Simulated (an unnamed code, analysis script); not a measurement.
# Fixed-spin-moment curve of Fe2B

Is Fe2B magnetic, nearly magnetic or plainly paramagnetic? E(M) and M(B) tell.

Method: PBE, PAW set soft_2, in the unnamed code.

The database entry behind the starting cell differs from later determinations by our own check (0.1 to 0.3 % short, probably kX units), so it need not match the best structure at ambient conditions.

### Step 1. Starting point

It takes space group I4/mcm (No. 140, tetragonal). The conventional cell has a = 5.099 Å, b = 5.099 Å, c = 4.240 Å, α = 90.00°, β = 90.00°, γ = 90.00°. Nearest to Fe lie 4 B at 2.18 Å and 3 Fe at 2.41 to 2.43 Å. B has 2 B at 2.12 Å and 8 Fe at 2.18 Å nearest. Farther neighbours are not listed.

The cell of this run holds 6 atoms, 4 of them with a starting moment; values «a cell» refer to the cell of the run in question.

### Step 2. The collinear state

First a free collinear run, to see which state the typed moments lead to.

Contents of input.yaml:

```yaml
crystal:
  lattice:
    - [-2.5495, 2.5495, 2.12]
    - [2.5495, -2.5495, 2.12]
    - [2.5495, 2.5495, -2.12]
  atoms:
    - { symbol: Fe, position: [0.167, 0.667, 0.834], spin: 2.8 }
    - { symbol: Fe, position: [0.333, 0.167, 0.5], spin: 2.8 }
    - { symbol: Fe, position: [0.833, 0.333, 0.166], spin: 2.8 }
    - { symbol: Fe, position: [0.667, 0.833, 0.5], spin: 2.8 }
    - { symbol: B, position: [0.75, 0.75, 0.0] }
    - { symbol: B, position: [0.25, 0.25, 0.0] }
magnetization:
  spin_polarized: true
kpoints:
  mp_grid: { grid: [10, 10, 10] }
hamiltonian:
  xc: pbe
scf:
  occupations: { method: fermi_dirac, width: 0.05 }
  max_iter: 120
  convergence: { dr2_threshold: 1.0e-08 }
output:
  write_density: true
  write_potential: true
  elf: true
  volumetric_format: npy
```

The run is started by

```console
> dft run input.yaml --threads 1 --pin off --max-ram 2560MiB --backend cpu --events-out ev --progress --plain --runs-dir out
```

Numbers of over 12 decimals in the logs are rounded to 6 here.

What it wrote:

```text
Engine: dft, aarch64-unknown-linux-gnu
Pseudopotentials: kind: paw
Pseudopotential: Fe, paw, valence charge 16, recommended cutoff 420 eV (normal), Fe.paw
Pseudopotential: B, paw, valence charge 3, recommended cutoff 420 eV (normal), B.paw
Functional definition: PBE
  parameter kappa = 0.804
  parameter beta = 0.066725
  exchange = pbe_x(kappa = kappa, mu = beta*pi^2/3)
  correlation = pbe_c(beta = beta)
Crystal: 6 atoms, lattice volume = 55.120 Å³
Basis set: ecut = 420 eV, 1039 PW (Γ)
Bands: 49, of which v1, the nominal top of the filled ones, is band 35 counted from 1 (34 counted from 0)
Symmetry: 16 space group operations
Space group: I4/mcm (ITA 140), of the structure as read, at distance tolerance 3.8e-5 Å
Magnetic group: BNS 140.541 (UNI 1201), of the structure as read, at distance tolerance 3.8e-5 Å
k-points: 102 of 1000
Non-local potential: Fe, projectors of the file, l = 0: 3, l = 1: 2, l = 2: 3, l = 3: 1
Non-local potential: B, projectors of the file, l = 0: 2, l = 1: 2, l = 2: 1
PAW form: soft (Blöchl's): semilocal exchange-correlation on the pseudo side does not see the compensation charge
PAW one-centre angular grid: Fe, 590 points (default); XC on 64 Gauss nodes
PAW one-centre angular grid: B, 110 points (default); XC on 64 Gauss nodes
Initial density: superposition of atomic densities (chi_scale 0.1, normalization cell)
Starting moments: Σ|m| = 11.2 μB on 4 of 6 sites
Initial wavefunctions: pseudopotential atomic-orbital guess
Functional: x = pbe(κ = 0.804, μ = 0.219515), c = pbe(β = 0.066725)
SCF iter   1: F=—  HF=-18237.910224 eV  |F-HF|=—  |Δ(HF+E_count)|=         —  Δρ=1.51e-1 (↑1.51e-1 ↓4.75e-2)  dr2=1.36e1  dr2_m=2.70e0  M=7.168 μB ∫|m|=7.698 μB  β_m=0.30  ethr=3.10e-3  ⟨swp⟩=5.7  Hψ=31955  notcnv=0  defer=4
Mixer restart at iter 1: flushing history
preconditioner: auto → Kerker (q_TF=auto, 2.839 Å⁻¹)  [metal: Δε(μ)=0.003 eV  Ē_g=8.283 eV  σ=0.050 eV  W_gap=0.02  n_scr=16 (ndim 8)  ℏωp=30.8 eV  f_vac=0.000  D(μ)=6.34/eV (n_scr^D=70)]
spin=Collinear: Kerker preconditioning applied to the charge; magnetization (m = ρ↑ − ρ↓) channel mixes plain (no charge-response kernel on spin).
SCF iter   2: F=—  HF=-18233.231043 eV  |F-HF|=—  |Δ(HF+E_count)|=    4.68e0  Δρ=3.77e-2 (↑3.77e-2 ↓2.53e-2)  dr2=1.58e0  dr2_m=1.96e-1  M=8.216 μB ∫|m|=8.861 μB  β_m=0.35  ethr=3.10e-3  ⟨swp⟩=3.5  Hψ=20199  notcnv=0  defer=827
SCF iter   3: F=—  HF=-18233.874049 eV  |F-HF|=—  |Δ(HF+E_count)|=   6.43e-1  Δρ=1.49e-2 (↑1.31e-2 ↓1.49e-2)  dr2=9.33e-2  dr2_m=6.05e-2  M=8.168 μB ∫|m|=8.913 μB  β_m=0.53  ethr=2.26e-3  ⟨swp⟩=2.0  Hψ=12876  notcnv=0  defer=834
SCF iter   4: F=—  HF=-18235.313123 eV  |F-HF|=—  |Δ(HF+E_count)|=         —  Δρ=1.31e-2 (↑5.76e-3 ↓1.31e-2)  dr2=9.13e-2  dr2_m=2.98e-2  M=7.837 μB ∫|m|=8.692 μB  β_m=0.53  ethr=1.33e-4  ⟨swp⟩=3.0  Hψ=20545  notcnv=0  defer=843
Mixer restart at iter 4: flushing history
SCF iter   5: F=—  HF=-18235.558252 eV  |F-HF|=—  |Δ(HF+E_count)|=   2.45e-1  Δρ=1.03e-2 (↑4.51e-3 ↓1.03e-2)  dr2=5.63e-2  dr2_m=2.04e-2  M=7.728 μB ∫|m|=8.607 μB  β_m=0.51  ethr=1.30e-4  ⟨swp⟩=2.1  Hψ=14016  notcnv=0  defer=839
SCF iter   6: F=—  HF=-18235.646615 eV  |F-HF|=—  |Δ(HF+E_count)|=   8.84e-2  Δρ=2.70e-3 (↑2.17e-3 ↓2.70e-3)  dr2=3.89e-3  dr2_m=2.27e-3  M=7.577 μB ∫|m|=8.478 μB  β_m=0.74  ethr=8.04e-5  ⟨swp⟩=2.0  Hψ=16404  notcnv=0  defer=874
SCF iter   7: F=—  HF=-18235.646759 eV  |F-HF|=—  |Δ(HF+E_count)|=   1.43e-4  Δρ=1.73e-3 (↑1.73e-3 ↓7.71e-4)  dr2=1.94e-3  dr2_m=1.39e-4  M=7.559 μB ∫|m|=8.456 μB  β_m=0.87  ethr=5.55e-6  ⟨swp⟩=2.0  Hψ=15307  notcnv=0  defer=863
SCF iter   8: F=—  HF=-18235.646837 eV  |F-HF|=—  |Δ(HF+E_count)|=   7.84e-5  Δρ=1.16e-3 (↑1.16e-3 ↓8.49e-4)  dr2=1.55e-3  dr2_m=1.59e-5  M=7.582 μB ∫|m|=8.481 μB  β_m=0.71  ethr=2.78e-6  ⟨swp⟩=2.0  Hψ=18298  notcnv=0  defer=872
SCF iter   9: F=—  HF=-18235.646795 eV  |F-HF|=—  |Δ(HF+E_count)|=   4.22e-5  Δρ=3.91e-4 (↑3.91e-4 ↓3.00e-4)  dr2=1.76e-4  dr2_m=1.53e-6  M=7.573 μB ∫|m|=8.472 μB  β_m=0.85  ethr=2.21e-6  ⟨swp⟩=2.0  Hψ=12211  notcnv=0  defer=860
SCF iter  10: F=—  HF=-18235.646794 eV  |F-HF|=—  |Δ(HF+E_count)|=   8.27e-7  Δρ=5.68e-5 (↑5.68e-5 ↓3.90e-5)  dr2=3.88e-6  dr2_m=6.14e-8  M=7.569 μB ∫|m|=8.467 μB  β_m=0.91  ethr=2.51e-7  ⟨swp⟩=2.0  Hψ=12837  notcnv=0  defer=860
SCF iter  11: F=—  HF=-18235.646795 eV  |F-HF|=—  |Δ(HF+E_count)|=   1.13e-6  Δρ=1.65e-5 (↑1.65e-5 ↓1.45e-5)  dr2=4.59e-7  dr2_m=1.51e-9  M=7.568 μB ∫|m|=8.467 μB  β_m=0.96  ethr=5.55e-9  ⟨swp⟩=2.2  Hψ=14201  notcnv=0  defer=859
SCF iter  12: F=—  HF=-18235.646795 eV  |F-HF|=—  |Δ(HF+E_count)|=   4.19e-8  Δρ=2.26e-6 (↑2.26e-6 ↓2.03e-6)  dr2=9.51e-9  dr2_m=2.35e-11  M=7.568 μB ∫|m|=8.466 μB  β_m=0.98  ethr=6.56e-10  ⟨swp⟩=2.2  Hψ=14093  notcnv=0  defer=859
SCF iter  13: F=-18235.646795 eV  HF=-18235.646795 eV  |F-HF|=4.37e-11  |Δ(HF+E_count)|=  2.33e-10  Δρ=2.03e-7 (↑1.41e-7 ↓2.03e-7)  dr2=5.79e-11  dr2_m=1.61e-12  M=7.568 μB ∫|m|=8.466 μB  ethr=1.36e-11  ⟨swp⟩=6.5  Hψ=33663  notcnv=0
SCF 1 converged in 13 iterations: F = -18235.646795 eV  dr2 = 5.79e-11
  greatest PAW one-centre occupation: 1.001 electrons in one spin orbital (limit 2), on the Fe atom at site 2 (counted from 0), in its partial waves of l = 1
SCF converged after 13 iterations
Magnetization: 7.5677 μB (38.7839 up, 31.2161 down)
Absolute magnetization: 8.4668 μB (∫|ρ↑−ρ↓|, with the PAW one-centre terms)
Spin contamination: 0.1517 ħ² per cell (⟨S²⟩ above its minimum at these occupations)
Per-site moments (μB) at R_I (Å): [(1.942197, 0.897299), (1.942197, 0.897299), (1.942197, 0.897299), (1.942197, 0.897299), (-0.123131, 0.874500), (-0.123131, 0.874500)]
Free energy (F): -18235.646795 eV
Harris-Foulkes:  -18235.646795 eV  (|F-HF|=4.37e-11)
Internal energy: -18235.609955 eV  (E = F + TS)
E sigma→0 (E₀):  -18235.628375 eV
Entropy (-TS):   -0.036840 eV (-6.140 meV/atom)
Fermi energy:    18.358085 eV
--- Per-component energies (eV) ---
  E_band       = -814.446799
  E_kinetic    = 1503.003714
  E_local      = -8788.637267  (includes V_loc(G=0)·N_el)
  E_nonlocal   = 887.356384
  E_hartree    = 3730.961045
  E_xc         = -539.257507
  E_vxc        = -688.313294  (∫ρ·V_xc dr)
  E_paw        = -5616.035909  (= ΣΔE_a)
  E_vpaw       = -1189.782865  (= ΣTr[D̂ρ^β])
  E_aug_tail   = 0.003836  (compensation charges beyond the density's cutoff)
  E_ewald      = -9413.004252
  E_smearing   = -0.036840  (= −TS)
  E_closure    = -0.000000  (closes the sum)
  Σ components = -18235.646795   (vs F -18235.646795, Δ=0.00e0)
--- Band table (eV; the first three rows and the last of 204) ---
  k-point 0 ↑: bands = [... 31 lower, 16.4960, 16.4960, 16.7304, 17.3191, 17.3191, 17.7372, 18.7192, 19.8011, ... 10 higher]
  k-point 1 ↑: bands = [... 31 lower, 16.3695, 16.4546, 16.8431, 17.3122, 17.3725, 17.7424, 18.6612, 19.3852, ... 10 higher]
  k-point 2 ↑: bands = [... 31 lower, 16.3403, 16.3556, 16.9882, 17.2901, 17.4842, 17.7542, 18.5925, 18.6825, ... 10 higher]
  k-point 101 ↓: bands = [... 31 lower, 18.3191, 18.5750, 18.5750, 19.2059, 19.7042, 19.7042, 19.7361, 20.0458, ... 10 higher]
```

Elapsed: 1.7 min, on 1 thread of Arm Neoverse N1, shared host; peak memory 0.67 GiB.

Spin moment in the atom's sphere by atom:

```tsv
atom	spin moment in the atom's sphere (μB)
Fe1	1.94
Fe2	1.94
Fe3	1.94
Fe4	1.94
B5	-0.12
B6	-0.12
```

Tables count atoms from 1; parts of the log count from 0.

The run ends ferromagnetic on the main sites, with smaller opposed moments on others, with a net moment of 7.57 μB a cell. Only this order was typed.

Spin density in the ab plane of the conventional cell at fractional z = 0.000, with atoms of Fe within 0.2 Å of it.

Ten even steps from '_' (0.0 e/Å³) to '@' (4.2 e/Å³), each cell a mean:
```
________....________________
______::##**..______________
______::##++..________....__
________....________..**++..
____________________::##**..
______________________....__
____________________________
__::==::____________________
__==@@++____________________
__..==::________..--::______
________________==@@++______
________________::++::______
____________________________
```
Columns run along a (5.1 Å), rows up along b (5.1 Å), edges of the conventional cell, whose origin can differ from the input's. Atoms in or near the plane, at fractional coordinates: Fe at (0.67, 0.17), Fe at (0.17, 0.33), Fe at (0.33, 0.83), Fe at (0.83, 0.67).

Valence density in the ab plane of the conventional cell at fractional z = 0.000, with atoms of Fe within 0.2 Å of it. It is the smooth field of the valence electrons, not physical close to the nuclei.

Ten steps, logarithmic in the rise over the least value, from '_' (0 e/Å³) to '@' (29 e/Å³), each cell a mean:
```
____..==****--______________
____::**@@@@++..______....__
____::**@@%%++..____--++++::
..____--++++::____::**@@%%++
..______....______::**@@@@**
__________________..==****--
..::----..____..______......
::**%%##--..________________
--%%@@%%==..____::--::______
::**%%**--____::**##**--____
__::--::______--%%@@%%==____
______________--##%%##--..__
..______....__..--==--..____
```
Columns run along a (5.1 Å), rows up along b (5.1 Å), edges of the conventional cell, whose origin can differ from the input's. Atoms in or near the plane, at fractional coordinates: Fe at (0.67, 0.17), Fe at (0.17, 0.33), Fe at (0.33, 0.83), Fe at (0.83, 0.67).

ELF in the ab plane of the conventional cell at fractional z = 0.000, with atoms of Fe within 0.2 Å of it. It is the smooth field of the valence electrons, not physical close to the nuclei.

Ten even steps from '_' (0.18) to '@' (0.82), each cell a mean:
```
++--....==--......____..--++
--::__==%%%%--__....______::
__..__==%%%%--__..__..::::__
__..__..----..__..__==%%##--
__....______..--::__==@@%%--
....____..--==++--__..====..
......____--++++==::______..
..==##++....====--..........
..##@@##::__::..________..__
__==**==..______==**==______
..________..__..**@@##::__::
==::..__........++##++....==
++==::______..........__--++
```
Columns run along a (5.1 Å), rows up along b (5.1 Å), edges of the conventional cell, whose origin can differ from the input's. Atoms in or near the plane, at fractional coordinates: Fe at (0.67, 0.17), Fe at (0.17, 0.33), Fe at (0.33, 0.83), Fe at (0.83, 0.67).

### Step 3. Denser mesh

Levels at the Fermi energy are partly filled, so moments and energy differences can hang on the k-mesh, and the state is solved again on a denser one.

input.yaml, the sections that differ from step 2:

```yaml
crystal:
  lattice:
    - [-2.5495, 2.5495, 2.12]
    - [2.5495, -2.5495, 2.12]
    - [2.5495, 2.5495, -2.12]
  atoms:
    - { symbol: Fe, position: [0.167, 0.667, 0.834], spin: 1.94 }
    - { symbol: Fe, position: [0.333, 0.167, 0.5], spin: 1.94 }
    - { symbol: Fe, position: [0.833, 0.333, 0.166], spin: 1.94 }
    - { symbol: Fe, position: [0.667, 0.833, 0.5], spin: 1.94 }
    - { symbol: B, position: [0.75, 0.75, 0.0] }
    - { symbol: B, position: [0.25, 0.25, 0.0] }
kpoints:
  mp_grid: { grid: [12, 12, 12] }
basis:
  ecutwfc: 420.0
checkpoint:
  read: start
  write: ck
  compress: false
  write_wavefunctions: false
  write_every: 100000
# magnetization, hamiltonian, scf: as in step 2
# output: removed
```

The run is started by

```console
> dft run input.yaml --threads 2 --pin off --max-ram 5120MiB --backend cpu --events-out ev --progress --plain --runs-dir out
```

What it wrote:

```text
[...]
Per-site moments (μB) at R_I (Å): [(1.942614, 0.897299), (1.942614, 0.897299), (1.942614, 0.897299), (1.942614, 0.897299), (-0.123273, 0.874500), (-0.123273, 0.874500)]
Free energy (F): -18235.647165 eV
[...]
Internal energy: -18235.610991 eV  (E = F + TS)
E sigma→0 (E₀):  -18235.629078 eV
Entropy (-TS):   -0.036175 eV (-6.029 meV/atom)
Fermi energy:    18.355299 eV
[...]
[key lines of the parts left out:]
SCF converged after 5 iterations
Magnetization: 7.5703 μB (38.7852 up, 31.2148 down)
```

The job ended after 39 s (2 threads; peak memory 0.8 GiB).

Spin moment in the atom's sphere by atom:

```tsv
atom	spin moment in the atom's sphere (μB)
Fe1	1.94
Fe2	1.94
Fe3	1.94
Fe4	1.94
B5	-0.12
B6	-0.12
```

The run ends ferromagnetic on the main sites, with smaller opposed moments on others, with a net moment of 7.57 μB a cell, against 7.57 μB on the first mesh.

### Step 4. Without spin

The state without spin is the zero of E(M).

input.yaml, the sections that differ from step 3:

```yaml
crystal:
  lattice:
    - [-2.5495, 2.5495, 2.12]
    - [2.5495, -2.5495, 2.12]
    - [2.5495, 2.5495, -2.12]
  atoms:
    - { symbol: Fe, position: [0.167, 0.667, 0.834] }
    - { symbol: Fe, position: [0.333, 0.167, 0.5] }
    - { symbol: Fe, position: [0.833, 0.333, 0.166] }
    - { symbol: Fe, position: [0.667, 0.833, 0.5] }
    - { symbol: B, position: [0.75, 0.75, 0.0] }
    - { symbol: B, position: [0.25, 0.25, 0.0] }
# kpoints, hamiltonian, scf, basis: as in step 3
# magnetization: removed
# checkpoint: removed
```

The run is started by

```console
> dft run input.yaml --threads 1 --pin off --max-ram 2560MiB --backend cpu --events-out ev --progress --plain --runs-dir out
```

What it wrote:

```text
[...]
Crystal: 6 atoms, lattice volume = 55.120 Å³
Basis set: ecut = 420 eV, 1039 PW (Γ)
Bands: 42, of which v1, the nominal top of the filled ones, is band 35 counted from 1 (34 counted from 0)
Symmetry: 16 space group operations
[...]
k-points: 163 of 1728
[...]
SCF iter   1: F=—  HF=-18234.756234 eV  |F-HF|=—  |Δ(HF+E_count)|=         —  Δρ=1.68e-2  dr2=3.14e-2  ethr=1.77e-3  ⟨swp⟩=5.9  Hψ=22563  notcnv=0
[...]
SCF iter   7: F=-18234.745901 eV  HF=-18234.745901 eV  |F-HF|=1.16e-9  |Δ(HF+E_count)|=   2.56e-8  Δρ=3.57e-6  dr2=3.97e-9  ethr=1.43e-11  ⟨swp⟩=3.2  Hψ=18969  notcnv=0
SCF 1 converged in 7 iterations: F = -18234.745901 eV  dr2 = 3.97e-9
[...]
SCF converged after 7 iterations
Free energy (F): -18234.745901 eV
[...]
Internal energy: -18234.639139 eV  (E = F + TS)
E sigma→0 (E₀):  -18234.692520 eV
Entropy (-TS):   -0.106763 eV (-17.794 meV/atom)
Fermi energy:    18.228475 eV
[...]
```

Elapsed: 29 s, on 1 thread; peak memory 0.5 GiB.

The free collinear run lies 901 meV below it.

(Continued in part 2 of 2.)

[Logs and program files are shortened in this print: banners, set-up blocks, solver, clock and traceback lines can be left out without a mark of their own.]

[Logs are printed without paths, hosts, clocks, repeated set-up lines and the standing remarks that a program may print on its own settings, such as how far it seeks lower states.]

[Hosts, paths, dates, database ids (printed as entryN), source tags and the programs' standing remarks are cut or masked in the printed files.]
